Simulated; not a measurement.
# C (diamond structure), [111] wires, ended by H, dimers on {100} faces where they fit: gap against diameter

Method: PBE (plane waves to 420 eV, PAW).

Model cells with vacuum, atoms relaxed in the symmetry of the start, period held at the bulk value; no spin polarisation, no spin-orbit coupling. d is the diameter of a cylinder or sphere that holds the atoms under the ending at bulk density. The lowest empty level is a loosely bound surface state. The facets, and so the share of each kind of surface atom, change from size to size. All 9 runs at hand. Cells whose bonds changed on relaxing and cells without a resolved gap are not counted.

```
cell     d (Å)  Kohn-Sham gap (eV)   fit  residual
-------  -----  ------------------  ----  --------
C14H18    4.05                4.95  5.03     -0.08
C24H24    5.30                4.30  4.24      0.06
C28H24    5.73                4.16  4.05      0.11
C38H30    6.67                3.63  3.71     -0.08
C110H42  11.35                3.00  2.88      0.12
C122H54  11.96                2.70  2.82     -0.12
C170H54  14.12                2.74  2.65      0.09
C182H66  14.61                2.50  2.61     -0.11
```

Least squares on these 8 rows with a + b/d gives a = 1.688, b = 13.51; the standard error (residuals over rows less coefficients) is 0.115 eV. It is the least of the forms tried; the others: a + b/d^1.5, 0.159 eV; a + b/d^2, 0.223 eV.

### Question
One run of the series is withheld: C74H42, d (Å) 9.31. What does the fit predict for it, and what does the run give?

### Answer
The fit gives 3.14 eV; the run gives 3.02 eV. The fit is high by 0.12 eV, within twice its standard error.
